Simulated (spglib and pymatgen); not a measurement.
A powder of Y2Si3Rh is hexagonal.

Simulated powder pattern, Fe Kα, λ = 1.93735 Å (kinematic, ideal powder, no thermal factors, no anomalous dispersion; the 18 strongest lines at most, above 1 %, up to 2θ = 90°):

```
2θ (°)  I/Imax (%)
------  ----------
15.72           11
27.40           13
31.74          9.9
32.48          3.4
39.75          7.8
42.42          2.0
42.99          100
44.89          3.4
45.98          4.3
48.43          2.9
56.54           42
57.01          3.0
58.40           11
68.01          3.7
73.58           21
75.75          2.0
85.68           23
88.75          3.1
```

**Question.** Assign Miller indices and find the cell.

**Answer.** Centring P, a = b = 8.1805 Å, c = 7.9425 Å, α = β = 90.00°, γ = 120.00°. Lines: 15.72° (1 0 -1 0), 27.40° (1 1 -2 0), 31.74° (2 0 -2 0), 32.48° (1 0 -1 2), 39.75° (1 1 -2 2), 42.42° (2 1 -3 0), 42.99° (2 0 -2 2), 44.89° (2 1 -3 1), 45.98° (1 0 -1 3), 48.43° (3 0 -3 0), 56.54° (2 2 -4 0), 57.01° (3 0 -3 2), 58.40° (0004), 68.01° (2 0 -2 4), 73.58° (4 0 -4 2), 75.75° (3 1 -4 3), 85.68° (2 2 -4 4), 88.75° (3 2 -5 3). The structure behind the pattern has space group P6₃/mmc (No. 194); the lines alone need not fix it.

Structure: Materials Project mp-1190773, relaxed with DFT. Worked out with spglib and pymatgen to 0.01 Å.
